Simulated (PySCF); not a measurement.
Gas-phase reaction: 2 GeH₃F + GeH₂ = GeH₂F₂ + 2 GeH₃

Computed with PySCF and rigid-rotor harmonic-oscillator thermochemistry at 1 bar. † marks an energy on the PBE0/def2-TZVP geometry and frequencies; other levels use their own. 6-31G* has spherical d functions here. Open shells (unrestricted): GeH₃ (multiplicity 2); the rest are closed-shell singlets. Ge: all electrons, no relativistic terms. GeH₂, GeH₂F₂, GeH₃: computed as isolated molecules; such fragments, hydroxides, amides, oligomers or adducts are transient or little studied in the gas. The harmonic model lacks anharmonicity and excited electronic states, which grow with temperature; levels with a mode under 35 cm⁻¹ are left out.

```
level               ΔE electronic, kJ  ΔH°(298 K), kJ  ΔS°(298 K), J/K  ΔG°(1400 K), kJ
------------------  -----------------  --------------  ---------------  ---------------
BLYP/def2-TZVP†                    99              97               12               77
HF/6-31G*                          32              30               12               10
M06-2X/def2-TZVP†                  68              67               12               47
PBE/def2-SVP                       76              75               13               54
PBE0/def2-QZVP†                    71              70               12               50
PBE0/def2-SVP†                     70              68               12               48
PBE0/def2-TZVP                     72              71               12               51
r2SCAN/def2-TZVP†                  56              55               12               34
ωB97X-V/def2-TZVP†                 93              92               12               72
```
ΔH° is lowest at HF/6-31G* and highest at BLYP/def2-TZVP†. No reference value is set beside these.
